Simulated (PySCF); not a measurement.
Gas-phase reaction: 2 Ga₂O + 2 H₂O₂ → 4 GaH + 3 O₂

Energies from PySCF, thermal terms from the rigid-rotor harmonic-oscillator model, ideal gas at 1 bar. † marks an energy on the PBE0/def2-TZVP geometry and frequencies; other levels use their own. MP2 freezes the core. 6-31G* has spherical d functions here. Open shells (unrestricted): O₂ (multiplicity 3); the rest are closed-shell singlets. B3LYP is the form with VWN-RPA correlation. Ga: all electrons, no relativistic terms. GaH: computed as isolated molecules; such fragments, hydroxides, amides, oligomers or adducts are transient or little studied in the gas. MP2 isn't extrapolated to the basis-set limit.

```json
[
 {"level": "B3LYP/def2-TZVP†", "ΔH°(298 K), kJ": "(withheld)"},
 {"level": "BLYP/def2-TZVP†", "ΔH°(298 K), kJ": "(withheld)"},
 {"level": "HF/6-31G*", "ΔH°(298 K), kJ": "878"},
 {"level": "M06-2X/def2-TZVP†", "ΔH°(298 K), kJ": "(withheld)"},
 {"level": "MP2/def2-SVP†", "ΔH°(298 K), kJ": "1242"},
 {"level": "PBE0/def2-QZVP†", "ΔH°(298 K), kJ": "1213"},
 {"level": "PBE0/def2-TZVP", "ΔH°(298 K), kJ": "1189"},
 {"level": "LDA/def2-TZVP†", "ΔH°(298 K), kJ": "(withheld)"},
 {"level": "ωB97M-V/def2-TZVP†", "ΔH°(298 K), kJ": "1251"},
 {"level": "ωB97X-V/def2-TZVP†", "ΔH°(298 K), kJ": "1203"}
]
```

### Question
Some entries are withheld; supply them.

### Answer

- B3LYP/def2-TZVP†, ΔH°(298 K), kJ: 1186
- BLYP/def2-TZVP†, ΔH°(298 K), kJ: 1163
- M06-2X/def2-TZVP†, ΔH°(298 K), kJ: 1292
- LDA/def2-TZVP†, ΔH°(298 K), kJ: 1389
